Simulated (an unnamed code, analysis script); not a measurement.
Records of electronic-structure calculations. Some values are withheld and marked by numbers in brackets.

```
Fe2B: E(q) by the generalised Bloch theorem
1.0
    -2.54950    2.54950    2.12000
     2.54950   -2.54950    2.12000
     2.54950    2.54950   -2.12000
Fe B
4 2
Direct
  0.16700 0.66700 0.83400
  0.33300 0.16700 0.50000
  0.83300 0.33300 0.16600
  0.66700 0.83300 0.50000
  0.75000 0.75000 0.00000
  0.25000 0.25000 0.00000
# method: PBE, PAW set soft_1; spin spirals by the generalised Bloch theorem, no spin–orbit coupling (and 2 further levels or steps)
# program: the unnamed code and analysis script 1
# settings of one run: cutoff 420 eV, 8×8×8 k-mesh, Fermi-Dirac occupations, smearing width 0.05 eV, cone angle 90 °, directions locked on, wavevectors 8, starting moments 1.94 1.94 1.94 1.94 0 0 μB
# notes: The database entry behind the starting cell differs from later determinations by our own check (0.1 to 0.3 % short, probably kX units). In doubt: warnings of the run leave room for a lower electronic state (unnamed code), so energies may not be the lowest and differences between runs may mislead. The program’s warnings: symmetry auto disabled. No spin model is given, since this treatment keeps to cells with one magnetic atom. States with other phases between the sublattices can lie lower than any point of this path. In doubt: the program’s search for lower states was switched off, so a lower magnetic state than those reached may exist.
# lowest point of the path: q = 0
# highest point: [1]
```

Fill in the bracketed values.

[1] highest point (Fe2B): 164 meV a magnetic atom. No spiral that was run lies below the ferromagnetic state at q = 0, and winding the moments costs up to 164 meV a magnetic atom.

Measured cost of this study's runs, whether or not they are used above (unnamed code, Fe2B, 6 atoms, cutoff 420 eV), on shared hosts:

| run | level | k-mesh | hardware | runs | wall time |
| --- | --- | --- | --- | --- | --- |
| SCF | PBE, spin-polarised | 8×8×8 | 2 threads of Arm Neoverse V2 | 3 | 15 to 57 s each |
| SCF, from a saved state | PBE, spin-polarised | 12×12×12 | 4 threads of Arm Neoverse V2 | 1 | 9.4 s |
| SCF, from a saved state | PBE, spin spiral | 8×8×8 | 2 threads of Arm Neoverse V2 | 8 | 4.5 to 16 min each |

Each time is that of one step. Some steps read the files of earlier runs, which need not all be listed here.

[Logs and program files are shortened in this print: banners, set-up blocks, solver, clock and traceback lines can be left out without a mark of their own.]

[Logs are printed without paths, hosts, clocks, repeated set-up lines and the standing remarks that a program may print on its own settings, such as how far it seeks lower states.]

[Hosts, paths, dates, database ids (printed as entryN), source tags and the programs' standing remarks are cut or masked in the printed files.]
